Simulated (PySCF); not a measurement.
Zn(Cl)(GeH3) (ClGeH3Zn), SMILES [Cl][Zn][GeH3].

Geometry optimised at B3LYP-D3(BJ)/def2-SVP. The structure was generated by enumeration; whether it is a known compound was not checked.

Calculation: PySCF with M06-2X/def2-TZVPD.

The molecule is in vacuum.

Problem. Estimate the frontier levels, gap, dipole moment and polarisability. (The exact figures need the calculation; the answer reports its results.)

Solution. 
The highest occupied level is -9.12 eV, the lowest empty level comes out as -0.67 eV and the orbital gap is 8.45 eV. The dipole moment comes out as 2.15 D, the quadrupole, principal values (traceless, Buckingham form, about the centre of nuclear charge) comes out as -12.38, 6.19, 6.19 D·Å and the mean static polarisability is 76.0 bohr³ (11.26 Å³). The polarisability, principal values is 61.9, 61.9, 104.2 bohr³.
